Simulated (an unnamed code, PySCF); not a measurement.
Reaction (SMILES): FC(F)F [fluoroform] → F[CH]F + F atom (the C-F bond at the site shown breaks; other sites are not compared here)
Structures are relaxed separately at B3LYP-D3(BJ)/def2-TZVP in the unnamed code.

Quantity: bond dissociation energy (enthalpy at 298 K, with B3LYP-D3(BJ) rigid-rotor harmonic-oscillator terms from PySCF), in kJ/mol. Valence correlation only, unless marked. UHF or UKS for open shells. No spin-orbit coupling. No relativistic terms. Basis-set limits of correlation are two-point, X^-3; Hartree-Fock from the larger set. The bracket is a focal-point correction in the basis named.

```tsv
level	program	bond dissociation energy (kJ/mol)	minus last row
TPSS/def2-TZVPD	PySCF	508.8	-29.2
BHLYP/def2-TZVPD	unnamed code	481.8	-56.2
HSE06/def2-TZVPD	unnamed code	516.0	-22.0
B2PLYP-D3(BJ)/def2-TZVPD	unnamed code + dftd3	517.9	-20.1
B2PLYP-D4/def2-TZVPD	unnamed code + dftd4	518.1	-19.9
SCS-MP2/6-31G*	unnamed code	530.7	-7.3
RI-MP2/CBS(aug-cc-pVTZ,aug-cc-pVQZ)+[CCSD(T)-MP2]/aug-cc-pVTZ	unnamed code	538.0	0.0
```
